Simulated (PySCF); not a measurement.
C2H4F, SMILES [CH2]CF, multiplicity 2.

Geometry: TPSSh-D3(BJ)/def2-TZVP. The isomer is the one that the SMILES or the coordinates give; other isomers of the formula were not compared.

Two levels are set side by side: PBE/def2-TZVPD (PySCF) and r2SCAN/def2-TZVPD (PySCF). Same geometry, gas phase. Differences are taken from unrounded values.

```json
[
 {"quantity": "α-spin orbital gap (eV)", "r2SCAN": "6.49"},
 {"quantity": "β-spin orbital gap (eV)", "r2SCAN": "5.92"},
 {"quantity": "dipole moment (D)", "r2SCAN": "1.92"},
 {"quantity": "mean polarisability (bohr³)", "r2SCAN": "28.8"}
]
```

### Question
What does PBE give, and how far is it from r2SCAN? (Estimate from the structure and the level; the computed values follow.)

### Answer

| quantity | PBE | PBE minus r2SCAN |
|---|---|---|
| α-spin orbital gap (eV) | 5.23 | -1.26 |
| β-spin orbital gap (eV) | 4.80 | -1.12 |
| dipole moment (D) | 1.86 | -0.06 |
| mean polarisability (bohr³) | 30.2 | 1.4 |

Rough cost on one machine, each run with all the roots and properties that it gave: r2SCAN against PBE about 4 times.
